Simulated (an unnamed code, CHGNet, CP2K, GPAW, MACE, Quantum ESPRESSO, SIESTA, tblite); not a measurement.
# BaH9IO5 (P-1) (64 atoms) in other programs, against a plane-wave reference

How near do other programs and methods come to a plane-wave reference for BaH9IO5 (P-1) (64 atoms)? A plane-wave run serves as the reference.

Method: Kohn-Sham DFT, PBE, PAW, plane waves, in the unnamed code.

## Step 1: Set-up

The cell holds 64 atoms: 4 Ba, 36 H, 4 I and 20 O. Cell: a = 12.562 Å, b = 8.061 Å, c = 8.118 Å, α = 90.5°, β = 106.9°, γ = 91.0°. It derives from BaH9IO5 (P-1), repeated 2×1×1. BaH9IO5, space group P-1, structure from the Crystallography Open Database, 2 x 1 x 1 conventional cells; every coordinate displaced by a Gaussian of 0.03 Å; bonds to H set to neutron lengths (C-H 1.089, N-H 1.015, O-H 0.983, B-H 1.19 Å) where the listed ones are shorter. Then every atom was moved at random, 0.02 Å r.m.s. a Cartesian component (hydrogen 0.6 of that).

## Step 2: Reference: unnamed code, plane waves

The PAW files are the set soft_2.

The input, input.yaml:

```yaml
crystal:
  lattice:
    - [12.562, 0.0, 0.0]
    - [-0.13646, 8.05984, 0.0]
    - [-2.35585, -0.10649, 7.76792]
  atoms:
    - { symbol: Ba, position: [0.08661, 0.03268, 0.2755] }
    - { symbol: Ba, position: [0.4133, 0.95953, 0.71549] }
    - { symbol: H, position: [0.15713, 0.17697, 0.95698] }
    - { symbol: H, position: [0.34171, 0.82965, 0.04924] }
    [... 54 atom lines left out ...]
    - { symbol: O, position: [0.75233, 0.18027, 0.15814] }
    - { symbol: O, position: [0.75205, 0.82164, 0.8568] }
    - { symbol: O, position: [0.57292, 0.85556, 0.56806] }
    - { symbol: O, position: [0.92039, 0.15915, 0.43132] }
    - { symbol: O, position: [0.5911, 0.84603, 0.99194] }
    - { symbol: O, position: [0.91117, 0.17195, 0.01314] }
kpoints:
  mp_grid: { grid: [1, 1, 1] }
hamiltonian:
  xc: pbe
scf:
  occupations: { method: fermi_dirac, width: 0.05 }
output:
  forces: true
  eigenvalues: true
  populations: true
  stress: true
```

Started as:

```bash
$ dft run input.yaml --threads 8 --pin off --max-ram 15872MiB --backend cpu --events-out ev --progress --plain --runs-dir out
```

Numbers of over 12 decimals in the logs are rounded to 6 here.

Log:

```text
[...]
Pseudopotentials: kind: paw
Pseudopotential: Ba, paw, valence charge 10, recommended cutoff 420 eV (normal), Ba.paw
Pseudopotential: H, paw, valence charge 1, recommended cutoff 420 eV (normal), H.paw
Pseudopotential: I, paw, valence charge 17, recommended cutoff 420 eV (normal), I.paw
Pseudopotential: O, paw, valence charge 6, recommended cutoff 420 eV (normal), O.paw
[...]
Crystal: 64 atoms, lattice volume = 786.484 Å³
Basis set: ecut = 420 eV, 15349 PW (Γ), exchange–correlation on 180×108×120 points (8 copies of the dense FFT grid, shifted against one another)
Bands: 196, of which v1, the nominal top of the filled ones, is band 132 counted from 1 (131 counted from 0)
Symmetry: 1 space group operations
Space group: P1 (ITA 1), of the structure as read, at distance tolerance 9.2e-5 Å
k-points: 1
[...]
Initial density: superposition of atomic densities (neutral atoms: chi_scale 0, normalization atom), corrected by the library's trained network
Initial wavefunctions: pseudopotential atomic-orbital guess
[...]
SCF iter   1: F=—  HF=-65797.779184 eV  |F-HF|=—  |Δ(HF+E_count)|=         —  Δρ=2.65e-3  dr2=8.02e-2  ethr=1.77e-3  ⟨swp⟩=7.0  Hψ=972  notcnv=0  defer=50
preconditioner: auto → Resta (q_TF=auto, 2.274 Å⁻¹)  ε∞=2.8  [insulator: Δε(μ)=3.471 eV  Ē_g=13.407 eV  σ=0.050 eV  W_gap=1.00  n_scr=158 (ndim 8)  ℏωp=18.0 eV  f_vac=0.115  D(μ)=0.00/eV (n_scr^D=0)  ε∞_Penn≈2.8]
[...]
SCF iter   8: F=—  HF=-65797.740686 eV  |F-HF|=—  |Δ(HF+E_count)|=   2.75e-6  Δρ=6.01e-6  dr2=3.09e-7  ethr=7.44e-10  ⟨swp⟩=2.0  Hψ=236  notcnv=0  defer=55
SCF iter   9: F=-65797.740687 eV  HF=-65797.740687 eV  |F-HF|=1.95e-9  |Δ(HF+E_count)|=   3.41e-7  Δρ=3.41e-6  dr2=8.39e-8  ethr=3.79e-11  ⟨swp⟩=23.0  Hψ=1712  notcnv=0
SCF 1 converged in 9 iterations: F = -65797.740687 eV  dr2 = 8.39e-8
[...]
SCF converged after 9 iterations
Free energy (F): -65797.740687 eV
Harris-Foulkes:  -65797.740687 eV  (|F-HF|=1.95e-9)
Internal energy: -65797.740687 eV  (E = F + TS)
E sigma→0 (E₀):  -65797.740687 eV
Fermi energy:    4.311294 eV
--- Per-component energies (eV) ---
[...]
Σ components = -65797.740687   (vs F -65797.740687, Δ=0.00e0)
--- Forces (eV/Å), atoms counted from 1 ---
  atom   1  Ba     0.08920101     0.12075870     0.23461046
  atom   2  Ba    -0.28647263     0.13362444     0.19495899
  atom   3  H      0.77330147    -0.01932987     1.54430117
  atom   4  H     -0.87637123     0.15976165    -2.25311444
[...]
atom  64  O      0.61786276    -1.94846842    -0.24678825
  max |Σ_I F_I| component: 9.15e-5 eV/Å
--- Stress (GPa, compression-positive) ---
        1.373087       0.063323       0.671470
        0.063323       3.860230       0.102758
        0.671470       0.102758       2.494260
  P = ⅓ Tr σ = 2.5759 GPa (25.759 kbar)
--- Band table (eV) ---
  k-point 0: bands = ["-40.5019", "-40.4966", "-40.4881", "-40.4668", [... 180 levels ...], "11.9565", "12.0013", "12.0071", "12.0629", "12.0972", "12.1196", "12.1704", "12.1997", "12.2191", "12.2522", "12.2857", "12.3126"]
--- Löwdin populations: 64 sites ---
  site symbol       q [e]
     0     Ba      8.2295
     1     Ba      8.2281
     2      H      0.6260
[...]
63      O      6.7931
  spilling = 0.008674 (of n_electrons = 264.000000)
```

Wall time 3.5 s (8 threads of Arm Neoverse V2, shared host); peak memory 0.91 GiB; 20 s of CPU time.

The run gave:

```yaml
free_energy: -65797.7407 eV
free_energy_per_atom: -1028.0897 eV/atom
scf_cycles: 9
pressure: 2.576 GPa
r_m_s_force_component: 1.304 eV/Å
longest_force: 5.472 eV/Å
fermi_energy: 4.311 eV
spacing_of_highest_filled_and_lowest_empty_level: 3.554 eV
spilling_of_the_projection: 0.008674
```

Length of the force by element:

```tsv
element	coordination	atoms	mean length of the force (eV/Å)	spread	least	most
Ba	all	4	0.274	0.0945	0.121	0.371
H	all	36	1.66	1.29	0.135	5.44
I	all	4	0.133	0.0697	0.0347	0.230
O	all	20	2.48	1.49	0.599	5.47
```

Löwdin charges by element (they lack the spilled electrons, 0.036 e an atom on average):

```tsv
element	coordination	atoms	mean charge (e)	spread	least	most
Ba	all	4	1.77	5.0e-4	1.77	1.77
H	all	36	0.371	0.0165	0.330	0.406
I	all	4	-0.623	0.0047	-0.628	-0.618
O	all	20	-0.783	0.0413	-0.878	-0.726
```

The levels nearest the highest filled one (over half full), pooled over k-points and spins:

```tsv
level less the highest filled one (eV)	occupation
-0.638	2
-0.52	2
-0.501	2
-0.390	2
-0.151	2
0	2
3.55	0
5.07	0
5.10	0
5.17	0
5.22	0
5.29	0
```

The run ends at a pressure of 2.58 GPa, with forces up to 5.5 eV/Å.

## Step 3: The other programs

The programs:
- CHGNet: machine-learned potential, published weights.
- CP2K 2026.2: Gaussian basis with GTH pseudopotentials and a plane-wave density; labels give functional, basis (MOLOPT sets; SR short-range, UZH the newer set with its own potentials), grid cutoff/relative cutoff and solver (OT: orbital transformation; TRS4, TC2, SIGN: linear-scaling purification with its sparsity filter), or its built-in tight binding.
- GPAW 26.7.0: PAW with atomic orbitals (LCAO), plane waves or a real-space grid of spacing h.
- MACE: machine-learned potential, published weights.
- Quantum ESPRESSO 7.5: plane waves; labels (QE) give functional, pseudopotential set and cutoffs of waves/density.
- SIESTA 5.4.2: numerical atomic orbitals, whose automatically made sets are far from complete, with PseudoDojo norm-conserving potentials that we converted to its format (checked against plane waves on the same files for H, C, O, Si, Ge and Ca alone); labels give functional, basis size, energy shift and mesh cutoff.

All use the same cell and atoms; the electronic-structure runs use the same k-mesh, and an electronic temperature of 580 K (0.05 eV) where levels are smeared.

Differences are against the plane-wave reference, forces as r.m.s. over components; share is that over the reference's r.m.s. force, slope the least-squares factor from reference forces to these. Total energies of different programs have different zeros and aren't compared.

```tsv
run	Δ force, r.m.s. (meV/Å)	share (%)	slope	Δ pressure (GPa)	Δ gap (eV)	cores	CPU time	memory (GiB)
reference	-	-	-	-	-	8	20 s	0.91
CHGNet 0.3.0 potential	85.1	6.53	1.021	-0.107	-	1	-	-
CP2K PBE, DZVP-UZH, 210/50 Ry, OT DIIS (coarse)	217	16.6	1.101	1.34	-0.0639	2	-	-
CP2K PBE, DZVP-UZH, 600/50 Ry, OT DIIS	200	15.4	1.099	1.17	-0.0562	4	-	-
CP2K PBE, DZVP-UZH, 600/50 Ry, diagonalisation	200	15.4	1.099	1.17	-0.0563	4	-	-
CP2K PBE, DZVP-UZH, 840/50 Ry, OT DIIS	199	15.2	1.100	1.17	-0.0562	4	-	-
CP2K PBE, SZV-MOLOPT-SR, 600/50 Ry, OT DIIS (coarse)	1888	145	1.786	8.13	-0.150	1	-	-
CP2K PBE, SZV-MOLOPT-SR, 600/50 Ry, TRS4 filter 1e-03, SCF 1e-04 (coarse)	1858	142	1.767	9.27	-	1	-	-
CP2K PBE, SZV-MOLOPT-SR, 600/50 Ry, TRS4 filter 1e-06, SCF 1e-06 (coarse)	1887	145	1.785	8.14	-	1	-	-
CP2K PBE, SZV-MOLOPT-SR, 600/50 Ry, TRS4 filter 1e-07, SCF 1e-07 (coarse)	1888	145	1.786	8.13	-	1	-	-
CP2K PBE, TZVP-MOLOPT (SR for Ba, I), 600/50 Ry, OT DIIS	69.9	5.36	1.034	0.614	0.221	4	-	-
CP2K revPBE, PBE potentials, DZVP-UZH, 600/50 Ry, OT DIIS	129	9.91	1.073	2.25	0.158	4	-	-
GPAW PBE, LCAO dzp, h 0.18 Å	445	34.2	1.178	-	0.0332	1	-	-
GPAW PBE, LCAO dzp, h 0.18 Å, other mixer settings	445	34.2	1.178	-	0.0329	1	-	-
GPAW PBE, LCAO sz(dzp), h 0.18 Å (coarse)	2677	205	1.946	-	0.254	1	-	-
GPAW PBE, LCAO szp(dzp), h 0.18 Å (coarse)	1516	116	1.529	-	0.196	1	-	-
GPAW RPBE, LCAO dzp, h 0.18 Å	389	29.8	1.161	-	0.245	1	-	-
MACE MP-0b3 medium potential	88.7	6.80	1.042	0.131	-	1	-	-
MACE MPA-0 medium potential	94.3	7.23	1.050	0.118	-	1	-	-
QE PBE, gbrv-1.5, 40/200 Ry	358	27.5	1.204	1.40	-0.0043	2	-	-
QE PBE, sssp-1.3.0-efficiency, 60/480 Ry	31.1	2.38	1.018	0.0078	-0.006	2	-	-
SIESTA PBE, DZP, shift 0.01 Ry, mesh 150 Ry (coarse)	258	19.8	1.086	-0.0811	0.153	1	-	-
SIESTA PBE, DZP, shift 0.01 Ry, mesh 500 Ry	256	19.6	1.088	-0.0744	0.153	2	-	-
SIESTA PBE, SZ, shift 0.01 Ry, mesh 500 Ry (coarse)	2865	220	1.991	6.40	-0.0639	1	-	-
SIESTA PBE, SZ, shift 0.02 Ry, mesh 500 Ry (coarse)	2771	212	1.959	2.81	-0.160	1	-	-
SIESTA PBE, SZP, shift 0.01 Ry, mesh 500 Ry (coarse)	1381	106	1.502	2.46	0.105	1	-	-
SIESTA PBE, TZP, shift 0.01 Ry, mesh 500 Ry	251	19.3	1.084	-0.225	0.0975	2	-	-
```

Rows marked coarse were listed beforehand as settings not expected to be converged; some can still land near the reference.

CPU time is summed over cores on a shared host, where runs went side by side, so it is rough.

Left out of the table, since they converged to an unphysical state: CP2K GFN1-xTB, OT DIIS (forces off by up to 16 eV/Å).

Left out of this page: tblite IPEA1-xTB (killed or ended with an error); tblite GFN1-xTB (killed or ended with an error).

Runs without a result: SIESTA PBE, SZ, shift 0.02 Ry, mesh 500 Ry, order-N, radius 5.5 Å, eta -1.52 eV (stopped at the start: stopping program Stopping Program from Node:    1); SIESTA PBE, SZ, shift 0.02 Ry, mesh 500 Ry, order-N, radius 3.5 Å, eta -1.52 eV (stopped at the start: stopping program Stopping Program from Node:    1).

Mean charges by element (e), by run and scheme:

```tsv
run	scheme	Ba	H	I	O
reference	Löwdin	+1.77	+0.37	-0.62	-0.78
CP2K PBE, DZVP-UZH, 600/50 Ry, OT DIIS	Mulliken	+1.36	+0.25	-0.41	-0.63
CP2K PBE, DZVP-UZH, 600/50 Ry, diagonalisation	Mulliken	+1.36	+0.25	-0.41	-0.63
CP2K PBE, DZVP-UZH, 840/50 Ry, OT DIIS	Mulliken	+1.36	+0.25	-0.41	-0.63
CP2K PBE, TZVP-MOLOPT (SR for Ba, I), 600/50 Ry, OT DIIS	Mulliken	+1.28	+0.23	-0.57	-0.55
CP2K revPBE, PBE potentials, DZVP-UZH, 600/50 Ry, OT DIIS	Mulliken	+1.42	+0.25	-0.45	-0.65
SIESTA PBE, DZP, shift 0.01 Ry, mesh 500 Ry	Hirshfeld	+0.49	+0.08	-0.20	-0.20
SIESTA PBE, TZP, shift 0.01 Ry, mesh 500 Ry	Hirshfeld	+0.51	+0.08	-0.21	-0.21
```

The reference's Löwdin charges lack the electrons that the projection spills, 0.036 e an atom on average.

Within one program, basis, potentials and functional, energies share a zero. Each run against its twin at the usual cutoff or grid and solver:

```tsv
run	twin	Δ energy (meV/atom)	Δ force, r.m.s. (meV/Å)
CP2K PBE, DZVP-UZH, 210/50 Ry, OT DIIS	DZVP-UZH, 600/50 Ry, OT DIIS	-6.16	72.3
CP2K PBE, DZVP-UZH, 600/50 Ry, diagonalisation	DZVP-UZH, 600/50 Ry, OT DIIS	0	0.057
CP2K PBE, DZVP-UZH, 840/50 Ry, OT DIIS	DZVP-UZH, 600/50 Ry, OT DIIS	-0.0306	20.9
CP2K PBE, SZV-MOLOPT-SR, 600/50 Ry, TRS4 filter 1e-03, SCF 1e-04	SZV-MOLOPT-SR, 600/50 Ry, OT DIIS	37.9	42.0
CP2K PBE, SZV-MOLOPT-SR, 600/50 Ry, TRS4 filter 1e-06, SCF 1e-06	SZV-MOLOPT-SR, 600/50 Ry, OT DIIS	0.0258	3.17
CP2K PBE, SZV-MOLOPT-SR, 600/50 Ry, TRS4 filter 1e-07, SCF 1e-07	SZV-MOLOPT-SR, 600/50 Ry, OT DIIS	-0.0079	0.65
GPAW PBE, LCAO dzp, h 0.18 Å, other mixer settings	LCAO dzp, h 0.18 Å	0	0.594
SIESTA PBE, DZP, shift 0.01 Ry, mesh 150 Ry	DZP, shift 0.01 Ry, mesh 500 Ry	2.08	25.3
```

## Step 4: What came out

| Property | Result |
| --- | --- |
| reference r.m.s. force component | 1.30 eV/Å |
| nearest in forces | QE PBE, sssp-1.3.0-efficiency, 60/480 Ry, 2.4 % |
| farthest in forces | SIESTA PBE, SZ, shift 0.01 Ry, mesh 500 Ry (coarse), 220 % |

**Reading.** PBE on plane waves or a grid with other potentials, cutoffs or grids, coarse settings apart, differs from the reference by 2.4 % (QE PBE, sssp-1.3.0-efficiency, 60/480 Ry) to 27 % (QE PBE, gbrv-1.5, 40/200 Ry) of the r.m.s. force; this holds the reference's own error, so differences of a few per cent don't tell which side is nearer the exact PBE result (QE's 40 Ry are 544 eV, against the reference's 420 eV). QE PBE, gbrv-1.5, 40/200 Ry stands apart from the other plane-wave or grid runs, so its own grid or potentials are the likelier cause. The PBE runs in local orbitals, coarse settings apart, differ by 5.4 % (CP2K PBE, TZVP-MOLOPT (SR for Ba, I), 600/50 Ry, OT DIIS) to 34 % (GPAW PBE, LCAO dzp, h 0.18 Å, other mixer settings); basis, grid and potentials can all enter. Machine-learned potentials differ by 6.5 % (CHGNet 0.3.0 potential) to 7.2 % (MACE MPA-0 medium potential); they were trained on other programs' data. Rows with another functional or a dispersion term differ by 9.9 % (CP2K revPBE, PBE potentials, DZVP-UZH, 600/50 Ry, OT DIIS) to 30 % (GPAW RPBE, LCAO dzp, h 0.18 Å), which mixes the change of model with differences of basis and potentials, some of them made for another functional. Runs with settings chosen to be coarse differ by 17 % (CP2K PBE, DZVP-UZH, 210/50 Ry, OT DIIS) to 220 % (SIESTA PBE, SZ, shift 0.01 Ry, mesh 500 Ry), their programs' other errors included. QE PBE, gbrv-1.5, 40/200 Ry stiffens the forces by a factor of 1.20 while following their directions (correlation 0.989); the slopes of the 2 Quantum ESPRESSO runs lie between 1.02 and 1.20. In SIESTA PBE, TZP, shift 0.01 Ry, mesh 500 Ry the difference has nearly one length on every H (0.46 eV/Å) and points along its bond, outwards: this method prefers longer bonds, and stiff bonds to hydrogen turn a small shift into a large force. At the same functional, gaps differ from the reference's 3.55 eV by between -0.16 and +0.25 eV. These are spacings on the run's k-points, which needn't hold the band edges. In pressure, CP2K PBE, SZV-MOLOPT-SR, 600/50 Ry, TRS4 filter 1e-03, SCF 1e-04 misses by +9.3 GPa, at the same functional. Charges hang on scheme and program or settings: among these rows the mean for Ba runs from +0.49 to +1.77 e. With TRS4, tightening the sparsity filter from 1e-03 to 1e-07, and the SCF threshold with it, takes the force difference from the cubic solver from 42 to 0.65 meV/Å. In the reference: filled and empty levels are parted by 3.55 eV at Γ alone; the mesh holds the band edges only if they fold onto it, so the gap at this level can be narrower or closed. In the reference: mean Löwdin charges: Ba +1.77, H +0.37, I -0.62, O -0.78 e (they miss 0.87 % of the electrons, so they add up to more than the cell's charge). The potentials hold different valence shells: 264 electrons in the reference, 224 in SIESTA, 224 in CP2K with TZVP-MOLOPT, 224 in Quantum ESPRESSO with GBRV and 224 in GPAW; this bears on differences. Machine-learned potentials mimic data converged in k, so the reference's own k-point error enters their differences. The reference's pressure of 2.6 GPa belongs to a cell and atoms that aren't relaxed at this level. The electronic-structure runs sample only Γ, in a cell whose shortest periodic width is 8 Å. Spin–orbit coupling is left out, which matters for the levels of the heavy elements.

[Also dropped from logs without a mark: logging warnings of Python, and SIESTA's first energy breakdown and zero terms.]

[Logs are printed without paths, hosts, clocks, repeated set-up lines and the standing remarks that a program may print on its own settings, such as how far it seeks lower states.]

[Hosts, paths, dates, database ids (printed as entryN), source tags and the programs' standing remarks are cut or masked in the printed files.]
